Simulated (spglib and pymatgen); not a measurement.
```cif
data_Li2Pd4Sn12
_chemical_formula_sum 'Li2 Sn12 Pd4'
_space_group_name_H-M_alt 'P4/mbm'
_space_group_IT_number 127
_space_group_name_Hall '-P 4 2ab'
_cell_length_a 6.68512
_cell_length_b 6.68512
_cell_length_c 8.71084
_cell_angle_alpha 90.000
_cell_angle_beta 90.000
_cell_angle_gamma 90.000
loop_
_atom_site_label
_atom_site_type_symbol
_atom_site_symmetry_multiplicity
_atom_site_Wyckoff_symbol
_atom_site_fract_x
_atom_site_fract_y
_atom_site_fract_z
_atom_site_occupancy
Li1 Li 2 b 0.50000 0.50000 0.50000 1
Sn1 Sn 4 g 0.33707 0.16293 0.00000 1
Sn2 Sn 8 k 0.15860 0.34140 0.32042 1
Pd1 Pd 4 e 0.00000 0.00000 0.17941 1
```

**Question.** Compute the powder pattern for Co Kα radiation (λ = 1.79026 Å).

**Answer.** Simulated powder pattern, Co Kα, λ = 1.79026 Å (kinematic, ideal powder, no thermal factors, no anomalous dispersion; the 30 strongest lines at most, above 1 %, up to 2θ = 90°):

| 2θ (°) | d (Å) | I/Imax (%) | hkl |
|---|---|---|---|
| 11.80 | 8.711 | 24 | (001) |
| 23.72 | 4.355 | 13 | (002) |
| 24.88 | 4.155 | 8.8 | (111) |
| 32.46 | 3.203 | 7.5 | (112) |
| 34.84 | 2.990 | 17 | (210) |
| 35.91 | 2.904 | 27 | (003) |
| 36.91 | 2.828 | 99 | (211) |
| 39.46 | 2.652 | 5.2 | (202) |
| 42.42 | 2.474 | 53 | (113) |
| 42.59 | 2.465 | 100 | (212) |
| 44.51 | 2.364 | 16 | (220) |
| 48.20 | 2.192 | 55 | (203) |
| 50.10 | 2.114 | 67 | (310) |
| 50.90 | 2.083 | 11 | (213) |
| 51.05 | 2.077 | 3.1 | (222) |
| 51.66 | 2.054 | 3.6 | (311) |
| 56.16 | 1.902 | 7.7 | (312) |
| 61.13 | 1.760 | 13 | (214) |
| 63.17 | 1.709 | 4.6 | (313) |
| 66.40 | 1.635 | 3.7 | (115) |
| 68.33 | 1.594 | 13 | (411) |
| 69.23 | 1.576 | 8.3 | (330) |
| 70.82 | 1.545 | 3.0 | (205) |
| 72.19 | 1.520 | 16 | (412) |
| 72.98 | 1.505 | 27 | (215) |
| 73.57 | 1.495 | 10 | (420) |
| 76.13 | 1.452 | 10.0 | (006) |
| 76.34 | 1.448 | 24 | (403) |
| 80.53 | 1.385 | 39 | (333) |
| 86.99 | 1.301 | 4.1 | (414) |

The structure is the DFT-relaxed one (GGA, GGA+U or r2SCAN) of Materials Project entry mp-569331. (spglib and pymatgen; tolerance 0.01 Å.)
